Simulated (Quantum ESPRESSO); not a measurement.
## Worked example: self-consistent single point of BN (P1, 8 atoms in the cell) in Quantum ESPRESSO

Method: LDA (PZ), GBRV 1.5 ultrasoft (LDA) pseudopotentials (plane waves; Quantum ESPRESSO).

Input as run:

```fortran
&CONTROL
  calculation = 'scf'
  prefix = 'scf'
  outdir = './tmp'
  pseudo_dir = './'
  verbosity = 'high'
  tprnfor = .true.
  tstress = .true.
/
&SYSTEM
  ibrav = 0
  nat = 8
  ntyp = 2
  ecutwfc = 40
  ecutrho = 200
  occupations = 'smearing'
  smearing = 'methfessel-paxton'
  degauss = 0.0073499
/
&ELECTRONS
  conv_thr = 1.0d-8
  mixing_beta = 0.3
/
ATOMIC_SPECIES
B     10.8100  b_lda_v1.4.uspp.F.UPF
N     14.0070  n_lda_v1.2.uspp.F.UPF
ATOMIC_POSITIONS {crystal}
B     0.002338000    0.006071000   -0.000802000
B    -0.016330000   -0.008800000    0.499708000
B     0.667332000    0.326444000    0.748968000
B     0.340865000    0.659947000    0.250313000
N     0.008729000    0.004499000    0.810383000
N    -0.001749000    0.007786000    0.313693000
N     0.661938000    0.328324000    0.564103000
N     0.336878000    0.675730000    0.064894000
K_POINTS {automatic}
11 11 3  0 0 0
CELL_PARAMETERS {angstrom}
   2.636871000     0.000000000     0.000000000
  -1.318436000     2.283597000     0.000000000
   0.000000000     0.000000000     8.632440000
```

The program printed (abridged):

```
     G-vector sticks info
     --------------------
     sticks:   dense  smooth     PW     G-vecs:    dense   smooth      PW
     Sum         349     271     85                16801    11939    2161

     bravais-lattice index     =            0
     lattice parameter (alat)  =       4.9830  a.u.
     unit-cell volume          =     350.7830 (a.u.)^3
     number of atoms/cell      =            8
     number of atomic types    =            2
     number of electrons       =        32.00
     number of Kohn-Sham states=           20
     kinetic-energy cutoff     =      40.0000  Ry
     charge density cutoff     =     200.0000  Ry
     scf convergence threshold =      1.0E-08
     mixing beta               =       0.3000
     number of iterations used =            8  plain     mixing
     Exchange-correlation= SLA  PZ   NOGX NOGC
                           (   1   1   0   0   0   0   0)

     crystal axes: (cart. coord. in units of alat)
               a(1) = (   1.000000   0.000000   0.000000 )
               a(2) = (  -0.500000   0.866025   0.000000 )
               a(3) = (   0.000000   0.000000   3.273744 )

     reciprocal axes: (cart. coord. in units 2 pi/alat)
               b(1) = (  1.000000  0.577351 -0.000000 )
               b(2) = (  0.000000  1.154701  0.000000 )
               b(3) = (  0.000000 -0.000000  0.305461 )

     ./b_lda_v1.4.uspp.F.UPF
     Pseudo is Ultrasoft + core correction, Zval =  3.0
     Using radial grid of  781 points,  4 beta functions with:
     Q(r) pseudized with  8 coefficients,  rinner =    1.100   1.100   1.100

     ./n_lda_v1.2.uspp.F.UPF
     Pseudo is Ultrasoft + core correction, Zval =  5.0
     Using radial grid of  729 points,  4 beta functions with:
     Q(r) pseudized with  8 coefficients,  rinner =    0.900   0.900   0.900

     atomic species   valence    mass     pseudopotential
     B                 3.00    10.81000     B ( 1.00)
   [... lines left out ...]
         1        B      tau(   1) = (  0.0023380  0.0060710 -0.0008020  )
         2        B      tau(   2) = ( -0.0163300 -0.0088000  0.4997080  )
         3        B      tau(   3) = (  0.6673320  0.3264440  0.7489680  )
         4        B      tau(   4) = (  0.3408650  0.6599470  0.2503130  )
         5        N      tau(   5) = (  0.0087290  0.0044990  0.8103830  )
         6        N      tau(   6) = ( -0.0017490  0.0077860  0.3136930  )
         7        N      tau(   7) = (  0.6619380  0.3283240  0.5641030  )
         8        N      tau(   8) = (  0.3368780  0.6757300  0.0648940  )

     number of k points=   182  Methfessel-Paxton smearing, width (Ry)=  0.0073
                       cart. coord. in units 2pi/alat
        k(    1) = (   0.0000000   0.0000000   0.0000000), wk =   0.0055096
        k(    2) = (   0.0000000   0.0000000   0.1018202), wk =   0.0110193
        k(    3) = (   0.0000000   0.1049728   0.0000000), wk =   0.0110193
   [... 179 lines left out ...]

     Dense  grid:    16801 G-vectors     FFT dimensions: (  24,  24,  75)

     Smooth grid:    11939 G-vectors     FFT dimensions: (  24,  24,  72)

     Initial potential from superposition of free atoms

     starting charge      31.9990, renormalised to      32.0000
     Self-consistent Calculation

     iteration #  1     ecut=    40.00 Ry     beta= 0.30
     Davidson diagonalization with overlap

---- Real-time Memory Report at c_bands before calling an iterative solver
           134 MiB given to the printing process from OS
           102 MiB allocation reported by mallinfo(arena+hblkhd)
------------------
     ethr =  1.00E-02,  avg # of iterations =  2.0

     total energy              =    -106.86253165 Ry
     estimated scf accuracy    <       0.85135467 Ry

     iteration #  2     ecut=    40.00 Ry     beta= 0.30
     Davidson diagonalization with overlap

---- Real-time Memory Report at c_bands before calling an iterative solver
           148 MiB given to the printing process from OS
           114 MiB allocation reported by mallinfo(arena+hblkhd)
------------------
     ethr =  2.66E-03,  avg # of iterations =  1.3

     total energy              =    -106.89617145 Ry
     estimated scf accuracy    <       0.12553121 Ry

     iteration #  3     ecut=    40.00 Ry     beta= 0.30
   [... lines left out ...]
------------------
     ethr =  3.92E-04,  avg # of iterations =  2.3

     total energy              =    -106.90498249 Ry
     estimated scf accuracy    <       0.03206796 Ry

   [... 6 blocks of this kind left out ...]

     iteration # 10     ecut=    40.00 Ry     beta= 0.30
     Davidson diagonalization with overlap

---- Real-time Memory Report at c_bands before calling an iterative solver
           150 MiB given to the printing process from OS
           117 MiB allocation reported by mallinfo(arena+hblkhd)
------------------
     ethr =  1.24E-10,  avg # of iterations =  2.3

     total energy              =    -106.90785282 Ry
     estimated scf accuracy    <       0.00000004 Ry

     iteration # 11     ecut=    40.00 Ry     beta= 0.30
     Davidson diagonalization with overlap

---- Real-time Memory Report at c_bands before calling an iterative solver
           150 MiB given to the printing process from OS
           117 MiB allocation reported by mallinfo(arena+hblkhd)
------------------
     ethr =  1.19E-10,  avg # of iterations =  2.0
     End of self-consistent calculation

          k = 0.0000 0.0000 0.0000 (  1461 PWs)   bands (ev):

    -9.5866  -8.2873  -8.1512  -5.7357  -0.4778   4.2373   4.3690   7.5468
     7.6399   8.2410   8.4314   8.6203   8.6675   9.2894   9.5738   9.6650
    17.3362  17.4879  17.7767  17.8614

     occupation numbers
     1.0000   1.0000   1.0000   1.0000   1.0000   1.0000   1.0000   1.0000
     1.0000   1.0000   1.0000   1.0000   1.0000   1.0000   1.0000   1.0000
    -0.0000  -0.0000  -0.0000  -0.0000

          k = 0.0000 0.0000 0.1018 (  1449 PWs)   bands (ev):

    -9.4308  -8.9676  -7.2506  -6.2452   0.3029   2.0973   6.5715   7.6194
     7.7104   7.9979   8.1310   8.4864   8.9447   9.0285   9.4086   9.5189
    17.4758  17.6645  17.7959  17.9394

     occupation numbers
     1.0000   1.0000   1.0000   1.0000   1.0000   1.0000   1.0000   1.0000
     1.0000   1.0000   1.0000   1.0000   1.0000   1.0000   1.0000   1.0000
    -0.0000  -0.0000  -0.0000  -0.0000

   [... 180 blocks of this kind left out ...]

     the Fermi energy is    12.8818 ev

!    total energy              =    -106.90785283 Ry
     estimated scf accuracy    <          3.2E-09 Ry
     smearing contrib. (-TS)   =       0.00000000 Ry
     internal energy E=F+TS    =    -106.90785283 Ry

     The total energy is F=E-TS. E is the sum of the following terms:
     one-electron contribution =      13.36141455 Ry
     hartree contribution      =      15.10067835 Ry
     xc contribution           =     -33.40299390 Ry
     ewald contribution        =    -101.96695182 Ry

     convergence has been achieved in  11 iterations

     Forces acting on atoms (cartesian axes, Ry/au):

     atom    1 type  1   force =     0.00269949    0.00205327    0.01016166
     atom    2 type  1   force =     0.01748395    0.01130266    0.00778282
     atom    3 type  1   force =     0.00044446    0.01570720    0.00263606
     atom    4 type  1   force =    -0.02748169    0.02435204    0.00917058
     atom    5 type  2   force =    -0.00806014   -0.01424930    0.03093880
     atom    6 type  2   force =     0.01941843   -0.02556173    0.00284875
     atom    7 type  2   force =    -0.01048978   -0.00332516   -0.02769668
     atom    8 type  2   force =     0.00598528   -0.01027898   -0.03584199

     Total force =     0.082904     Total SCF correction =     0.000024

          total   stress  (Ry/bohr**3)                   (kbar)     P=     -381.44
  -0.00262270  -0.00000982  -0.00001162         -385.81       -1.45       -1.71
  -0.00000982  -0.00267546   0.00002324           -1.45     -393.57        3.42
  -0.00001162   0.00002324  -0.00248084           -1.71        3.42     -364.94

   JOB DONE.
```

The run converged in 11 iterations.

The starting cell was generated: these elements placed on a structure prototype, without a prior relaxation; it need not be a known phase or ordering of this composition. Its atoms were displaced at random from the sites of space group no. 186. With a pressure of about -38 GPa the cell is away from its equilibrium volume at this level.

Cost on one core of a shared machine: roughly 3 min.
